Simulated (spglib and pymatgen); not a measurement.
Film: TeSeO4, Ima2 (No. 46), a = 6.7424 Å, b = 12.5179 Å, c = 4.4176 Å, α = β = γ = 90.00°.

Substrate: CaF2, Fm-3m (No. 225), a = b = c = 5.5160 Å, α = β = γ = 90.00°; face (001).

### Question
Find a small coincidence cell for low-index faces of TeSeO4 on CaF2 (001), and its misfit.

### Answer
This is not unique; one that fits is lattice matching after Zur and McGill, cells up to 250 Å², about 3 % in length and 1 % in angle, strain as put on the film; geometry alone, chemistry at the interface ignored.

| film face | film meshes | substrate meshes | area (Å²) | side 1 (Å) | side 2 (Å) | angle (°) | strain 1 (%) | strain 2 (%) |
|---|---|---|---|---|---|---|---|---|
| (100) | none | – | – | – | – | – | – | – |
| (010) | 8 | 15 | 228.2 | 8.72 | 26.16 | 90.0 | -1.3 | -3.0 |
| (001) | none | – | – | – | – | – | – | – |
| (110) | none | – | – | – | – | – | – | – |

CaF2: Coordinates from mp-2741 of the Materials Project (computed, not measured).

Structure: Materials Project mp-1539101, relaxed with DFT. By spglib and pymatgen, symprec 0.01 Å.
